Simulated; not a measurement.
# EuO: electronic free energy of the static lattice less the lowest against volume, fitted and tested on a withheld row

System: EuO, 1 Eu and 1 O in the cell, space group Fm-3m. From the study “Predicting a coupling of EuO from a short series in isotropic strain”.

Method: PBEsol with U = 6 eV on Eu f; plane-wave spin-polarised DFT, collinear, default PAW files, exchange couplings from one run's states. Settings shared by all rows: cutoff 420 eV, 10×10×10 k-mesh, Fermi-Dirac occupations, smearing width 0.05 eV, search for lower states off, 10×10×10 mesh for the sums, bands up to c36, PAW set soft 2, starting moments 6.8 0 μB. The run is spin-polarised, with a total moment of 7.00 μB a cell. The program's warnings: filled band counts differ across k points and stability check not made.

Each row is one run; the cell is scaled evenly and the fractional positions agree within 0.0002.

Results; the value marked ? is withheld (times on 4 threads of Arm Neoverse N1, shared host):

| volume (Å³/atom) | electronic free energy of the static lattice less the lowest (meV/atom) | time |
| --- | --- | --- |
| 15.052 | 37.33 | 67 s |
| 16.013 | 0.00 | 67 s |
| 17.013 | ? | 66 s |
| 18.055 | 36.52 | 69 s |
| 19.138 | 97.61 | 82 s |

Fit the rows given and predict the electronic free energy of the static lattice less the lowest at volume = 17.013 Å³/atom.

**Law.** Energy against volume follows the Birch–Murnaghan form, which is a polynomial in the Eulerian strain: second order (which fixes B′ at 4), a parabola in t = (V/17.013)^(−2/3) − 1. In symbols, E = c0 + c1 t + c2 t², with electronic free energy of the static lattice less the lowest in meV/atom.

**Fit.** Least squares on 4 rows gives c0 = 2.0017, c1 = -477.084 and c2 = 10480.7.

```
volume (Å³/atom)          t  computed     fit  computed − fit
          15.052    0.08507     37.33  37.264           0.066
          16.013   0.041211      0.00   0.140          -0.140
          18.055  -0.038855     36.52  36.362           0.158
          19.138  -0.075466     97.61  97.694          -0.084
```

The slope vanishes at t = 0.02276, so the minimum lies at V = 17.013 × (1 + t)^(−3/2) = 16.45 Å³/atom. There B = V d²E/dV² = (4/9)(1 + t)² (d²E/dt²) / V = 94.9 GPa.

**Prediction.** At volume = 17.013 Å³/atom, t = 0, so the law predicts 2.002 meV/atom. The computed value is 2.01 meV/atom, 0.008 above the prediction. The row lies between fitted rows, so this is an interpolation.

[Logs and program files are shortened in this print: banners, set-up blocks, solver, clock and traceback lines can be left out without a mark of their own.]

[Logs are printed without paths, hosts, clocks, repeated set-up lines and the standing remarks that a program may print on its own settings, such as how far it seeks lower states.]

[Hosts, paths, dates, database ids (printed as entryN), source tags and the programs' standing remarks are cut or masked in the printed files.]

[Where a cell is said to come from a database of computed structures, the database is the Materials Project.]
